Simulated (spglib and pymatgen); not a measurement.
```cif
data_Eu2O3
_chemical_formula_sum 'Eu2 O3'
_space_group_name_H-M_alt 'P-3m1'
_space_group_IT_number 164
_space_group_name_Hall '-P 3 2"'
_cell_length_a 3.78830
_cell_length_b 3.78830
_cell_length_c 5.82084
_cell_angle_alpha 90.000
_cell_angle_beta 90.000
_cell_angle_gamma 120.000
loop_
_atom_site_label
_atom_site_type_symbol
_atom_site_symmetry_multiplicity
_atom_site_Wyckoff_symbol
_atom_site_fract_x
_atom_site_fract_y
_atom_site_fract_z
_atom_site_occupancy
Eu1 Eu 2 d 0.33333 0.66667 0.24244 1
O1 O 1 a 0.00000 0.00000 0.00000 1
O2 O 2 d 0.66667 0.33333 0.34890 1
```

Q: Which lines does a powder of this crystal give with Cu Kα radiation (λ = 1.54184 Å)?

A: Simulated powder pattern, Cu Kα, λ = 1.54184 Å (kinematic, ideal powder, no thermal factors, no anomalous dispersion; the 30 strongest lines at most, above 1 %, up to 2θ = 90°):

```csv
2θ (°),I/Imax (%),hkl
27.18,29,(1 0 -1 0)
30.72,27,(0002)
31.30,100,(0 1 -1 1)+(1 0 -1 1)
41.48,26,(0 1 -1 2)+(1 0 -1 2)
48.03,32,(1 1 -2 0)
54.98,25,(1 0 -1 3)+(0 1 -1 3)
56.06,3.9,(2 0 -2 0)
58.10,27,(1 1 -2 2)
58.45,18,(2 0 -2 1)+(0 2 -2 1)
63.98,3.1,(0004)
65.30,6.3,(2 0 -2 2)+(0 2 -2 2)
70.84,3.3,(0 1 -1 4)+(1 0 -1 4)
75.96,9.7,(0 2 -2 3)+(2 0 -2 3)
76.88,3.0,(2 1 -3 0)
78.94,15,(1 2 -3 1)+(2 1 -3 1)
83.83,9.1,(1 1 -2 4)
85.03,6.1,(1 2 -3 2)+(2 1 -3 2)
89.28,7.2,(1 0 -1 5)+(0 1 -1 5)
89.65,5.3,(3 0 -3 0)
```

Coordinates from mp-1017564 of the Materials Project (computed, not measured). Analysis: spglib and pymatgen, 0.01 Å.
